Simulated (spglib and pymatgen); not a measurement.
EuGaPt in Pnma

Space group Pnma (No. 62); a = 7.2245 Å, b = 4.5002 Å, c = 7.6985 Å, α = β = γ = 90.00°

| atom | site | symmetry | x | y | z |
|---|---|---|---|---|---|
| Eu | 4c | .m. | 0.0160 | 0.7500 | 0.3115 |
| Ga | 4c | .m. | 0.3370 | 0.2500 | 0.4243 |
| Pt | 4c | .m. | 0.2045 | 0.2500 | 0.1027 |

**Question.** Decompose the zone-centre vibrations into irreducible representations and say which are IR or Raman active.

**Answer.** Point group mmm, 12 atoms in the primitive cell, 36 modes. Γ = 6Ag + 3B1g + 6B2g + 3B3g + 3Au + 6B1u + 3B2u + 6B3u. Acoustic: B1u + B2u + B3u. IR active: 5B1u + 2B2u + 5B3u. Raman active: 6Ag + 3B1g + 6B2g + 3B3g. Silent: 3Au. (Labels as in phonopy's character tables, standard setting.)

Structure: Materials Project mp-1102975, relaxed with DFT. By spglib and pymatgen, symprec 0.01 Å.
